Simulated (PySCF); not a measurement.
octachlorotrisilane (Cl₈Si₃), SMILES Cl[Si](Cl)(Cl)[Si](Cl)(Cl)[Si](Cl)(Cl)Cl. Atoms are numbered in the order given.

```xyz
11

Cl     1.9268     1.6805    -1.5400
Si     1.9384     0.0000    -0.3479
Cl     1.9268    -1.6805    -1.5400
Cl     3.6125     0.0000     0.8487
Si     0.0000     0.0000     0.9496
Cl     0.0000    -1.7028     2.1268
Cl     0.0000     1.7028     2.1268
Si    -1.9384     0.0000    -0.3479
Cl    -1.9268     1.6805    -1.5400
Cl    -3.6125     0.0000     0.8487
Cl    -1.9268    -1.6805    -1.5400
```

Geometry optimised at B3LYP-D3(BJ)/def2-SVP. Other conformers were not sampled.

Method: r2SCAN/def2-SVP run with PySCF.

ESP charges are fitted to the potential on shells at 1.4 to 2.0 van der Waals radii. Atomic charges (e):

```csv
atom,ESP fit,IAO,Löwdin,meta-Löwdin
Cl1,-0.02,…,-0.02,-0.23
Si2,0.05,…,0.06,0.69
Cl3,-0.02,…,-0.02,-0.23
Cl4,-0.01,…,-0.01,-0.22
Si5,0.05,…,0.04,0.45
Cl6,-0.02,…,-0.02,-0.23
Cl7,-0.02,…,-0.02,-0.23
Si8,0.05,…,0.06,0.69
Cl9,-0.02,…,-0.02,-0.23
Cl10,-0.01,…,-0.01,-0.22
Cl11,-0.02,…,-0.02,-0.23
```

### Question
What belongs in the gaps? (An estimate is asked for; the answer gives what the named calculation found.)

### Answer

- Cl1, IAO: -0.26
- Si2, IAO: 0.79
- Cl3, IAO: -0.26
- Cl4, IAO: -0.26
- Si5, IAO: 0.50
- Cl6, IAO: -0.26
- Cl7, IAO: -0.26
- Si8, IAO: 0.79
- Cl9, IAO: -0.26
- Cl10, IAO: -0.26
- Cl11, IAO: -0.26

### Question
Give the Mayer and Wiberg (Löwdin basis) orders of the bonds. (The exact figures need the calculation; the answer reports its results.)

### Answer

| bond | Mayer | Wiberg |
|---|---|---|
| Cl1–Si2 | 1.10 | 1.35 |
| Si2–Cl3 | 1.10 | 1.35 |
| Si2–Cl4 | 1.12 | 1.36 |
| Si2–Si5 | 0.88 | 0.93 |
| Si5–Cl6 | 1.07 | 1.32 |
| Si5–Cl7 | 1.07 | 1.32 |
| Si5–Si8 | 0.88 | 0.93 |
| Si8–Cl9 | 1.10 | 1.35 |
| Si8–Cl10 | 1.12 | 1.36 |
| Si8–Cl11 | 1.10 | 1.35 |
